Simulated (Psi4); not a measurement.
HCl$_{2}$Ge, charge +1, singlet, at a GFN2-xTB geometry (a state made from the parent by changing its charge), atoms displaced at random by about 0.03 Å a coordinate; HF/6-31G, gradient (Psi4).

Psi4 was given this input:
```
memory 2 GB

molecule {
1 1
  Cl   -0.51395798   -1.75525567    0.00418017
  Ge    0.51288234    0.02797425   -0.00371319
  Cl   -0.53727341    1.81063065   -0.02717505
  H     2.01988304   -0.01815128   -0.02935738
symmetry c1
no_reorient
no_com
}

set basis 6-31g

gradient('scf')
print_variables()
```

### Question
Predict the main parts of the log of this Psi4 run.

### Answer

```
gradient() will perform analytic gradient computation.

   => Loading Basis Set <=

    Name: 6-31G
    Role: ORBITAL
    Keyword: BASIS

         ---------------------------------------------------------
                                   SCF
               by Justin Turney, Rob Parrish, Andy Simmonett
                          and Daniel G. A. Smith
                              RHF Reference
         ---------------------------------------------------------

  ==> Geometry <==

    Molecular point group: c1
    Full point group: C1

    Geometry (in Angstrom), charge = 1, multiplicity = 1:

       Center              X                  Y                   Z               Mass
    ------------   -----------------  -----------------  -----------------  -----------------
         CL          -0.513957980000    -1.755255670000     0.004180170000    34.968852682000
         GE           0.512882340000     0.027974250000    -0.003713190000    73.921177761000
         CL          -0.537273410000     1.810630650000    -0.027175050000    34.968852682000
         H            2.019883040000    -0.018151280000    -0.029357380000     1.007825032230

  Running in c1 symmetry.

  Rotational constants: A =      0.39307  B =      0.07577  C =      0.06353 [cm^-1]
  Rotational constants: A =  11783.98620  B =   2271.62476  C =   1904.62768 [MHz]
  Nuclear repulsion =  338.928671695233447

  Charge       = 1
  Multiplicity = 1
  Electrons    = 66
  Nalpha       = 33
  Nbeta        = 33

  ==> Algorithm <==

  SCF Algorithm Type is DF.
  DIIS enabled.
  MOM disabled.
  Fractional occupation disabled.
  Guess Type is SAD.
  Energy threshold   = 1.00e-08
  Density threshold  = 1.00e-08
  Integral threshold = 1.00e-12

  ==> Primary Basis <==

  Basis Set: 6-31G
    Blend: 6-31G
    Number of shells: 27
    Number of basis functions: 57
    Number of Cartesian functions: 57
    Spherical Harmonics?: false
    Max angular momentum: 2

   => Loading Basis Set <=

    Name: (6-31G AUX)
    Role: JKFIT
    Keyword: DF_BASIS_SCF

  ==> Integral Setup <==

  SCF_SUBTYPE=INCORE selected. In-core MEM_DF algorithm will be used.
  Using in-core AOs.

  ==> MemDFJK: Density-Fitted J/K Matrices <==

    J tasked:                   Yes
    K tasked:                   Yes
    wK tasked:                   No
    Algorithm:                 Core
    Schwarz Cutoff:           1E-12
    Mask sparsity (%):       4.3090
    Fitting Condition:        1E-10

   => Auxiliary Basis Set <=

[...]
  @DF-RHF Final Energy: -2993.71460515924173
    Total Energy =                      -2993.7146051592421827
[...]

         ------------------------------------------------------------
                                   SCF GRAD
                          Rob Parrish, Justin Turney,
                       Andy Simmonett, and Alex Sokolov
         ------------------------------------------------------------

  ==> Geometry <==

    Molecular point group: c1
    Full point group: C1

    Geometry (in Angstrom), charge = 1, multiplicity = 1:

       Center              X                  Y                   Z               Mass
    ------------   -----------------  -----------------  -----------------  -----------------
         CL          -0.513957980000    -1.755255670000     0.004180170000    34.968852682000
         GE           0.512882340000     0.027974250000    -0.003713190000    73.921177761000
         CL          -0.537273410000     1.810630650000    -0.027175050000    34.968852682000
         H            2.019883040000    -0.018151280000    -0.029357380000     1.007825032230

  Nuclear repulsion =  338.928671695233447

  ==> Basis Set <==

  Basis Set: 6-31G
    Blend: 6-31G
    Number of shells: 27
    Number of basis functions: 57
    Number of Cartesian functions: 57
    Spherical Harmonics?: false
    Max angular momentum: 2

  ==> DFJKGrad: Density-Fitted SCF Gradients <==

    Gradient:                    1
    J tasked:                  Yes
    K tasked:                  Yes
    wK tasked:                  No
    Integrals threads:           1
    Schwarz Cutoff:          1E-12
    Fitting Condition:       1E-10

   => Auxiliary Basis Set <=

  Basis Set: (6-31G AUX)
    Blend: CC-PVDZ-JKFIT
    Number of shells: 128
    Number of basis functions: 494
    Number of Cartesian functions: 494
    Spherical Harmonics?: false
    Max angular momentum: 3

  -Total Gradient:
     Atom            X                  Y                   Z
    ------   -----------------  -----------------  -----------------
       1        0.018316739906     0.027995717058    -0.000540948025
       2       -0.033420494964    -0.002757958161     0.001215437959
       3        0.013915539442    -0.023021412046    -0.000097225465
       4        0.001188215696    -0.002216346804    -0.000577264469

  Variable Map:
  ----------------------------------------------------------------------------
[...]
  Array Variable Map:
  ----------------------------------------------------------------------------
[...]
[...]
```
